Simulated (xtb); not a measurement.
C₃H₉O, charge +1, singlet, at a GFN2-xTB geometry. Base run: GFN2-xTB (xtb 6.7.1).

Here is a job for xtb.
```
$ xtb mol.xyz --gfn 2 --chrg 1 --json

# file mol.xyz
13

O      0.08715392     1.33685572    -0.19631696
C     -0.00283550    -0.06602501     0.39656215
H      0.92922117     1.77037076     0.05471356
H      0.00850047     0.04352489     1.48508442
C     -1.31246006    -0.63431421    -0.08968521
C      1.21739225    -0.80065399    -0.09929074
H     -1.33230123    -0.68098198    -1.17526157
H      1.22274367    -0.84897819    -1.18496275
H     -2.16080137    -0.05243261     0.26311362
H      2.13726122    -0.33503360     0.24679442
H     -1.42698001    -1.64464911     0.29232962
H      1.20152459    -1.81747536     0.28234952
H     -0.68898007     1.87676876     0.06085766
```

Each row names what was changed in the base input (with any setting that the change needs).

```json
[
 {"change": "base", "ΔE vs base (mEh)": "0.000", "HOMO-LUMO gap (eV)": "8.21", "SCF cycles": "9"},
 {"change": "etemp = 1000", "ΔE vs base (mEh)": "0.000", "HOMO-LUMO gap (eV)": "8.21", "SCF cycles": "9"},
 {"change": "acc = 0.1", "ΔE vs base (mEh)": "0.000", "HOMO-LUMO gap (eV)": "8.21", "SCF cycles": "11"},
 {"change": "acc = 0.0001", "ΔE vs base (mEh)": "0.000", "HOMO-LUMO gap (eV)": "8.21", "SCF cycles": "15"},
 {"change": "gbsa = chcl3", "ΔE vs base (mEh)": "…", "HOMO-LUMO gap (eV)": "…", "SCF cycles": "9"}
]
```

### Question
Some entries are withheld; supply them.

### Answer

- gbsa = chcl3, ΔE vs base (mEh): -85.905
- gbsa = chcl3, HOMO-LUMO gap (eV): 8.63

ALPB and GBSA are two models with their own fitted parameters for each solvent, which aren't always the measured dielectric constant.
